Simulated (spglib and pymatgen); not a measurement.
A powder of Sc3Al is hexagonal.

Simulated powder pattern, Cu Kα1, λ = 1.54056 Å (kinematic, ideal powder, no thermal factors, no anomalous dispersion; the 18 strongest lines at most, above 1 %, up to 2θ = 90°):

```json
[
 {"2θ (°)": "23.89", "I/Imax (%)": "5.7"},
 {"2θ (°)": "28.25", "I/Imax (%)": "1.7"},
 {"2θ (°)": "32.74", "I/Imax (%)": "24"},
 {"2θ (°)": "35.31", "I/Imax (%)": "26"},
 {"2θ (°)": "37.33", "I/Imax (%)": "100"},
 {"2θ (°)": "48.91", "I/Imax (%)": "14"},
 {"2θ (°)": "58.44", "I/Imax (%)": "16"},
 {"2θ (°)": "64.71", "I/Imax (%)": "17"},
 {"2θ (°)": "68.62", "I/Imax (%)": "2.3"},
 {"2θ (°)": "70.15", "I/Imax (%)": "17"},
 {"2θ (°)": "71.42", "I/Imax (%)": "12"},
 {"2θ (°)": "74.68", "I/Imax (%)": "2.4"},
 {"2θ (°)": "79.59", "I/Imax (%)": "2.9"},
 {"2θ (°)": "83.95", "I/Imax (%)": "2.6"}
]
```

Task: Assign Miller indices and find the cell.

Result: Centring P, a = b = 6.3120 Å, c = 5.0797 Å, α = β = 90.00°, γ = 120.00°. Lines: 23.89° (1 0 -1 1), 28.25° (1 1 -2 0), 32.74° (2 0 -2 0), 35.31° (0002), 37.33° (2 0 -2 1), 48.91° (2 0 -2 2), 58.44° (2 2 -4 0), 64.71° (2 0 -2 3), 68.62° (4 0 -4 0), 70.15° (2 2 -4 2), 71.42° (4 0 -4 1), 74.68° (0004), 79.59° (4 0 -4 2), 83.95° (2 0 -2 4). The structure behind the pattern has space group P6₃/mmc (No. 194); the lines alone need not fix it.

Structure: Materials Project mp-862259, relaxed with DFT. (spglib and pymatgen; tolerance 0.01 Å.)
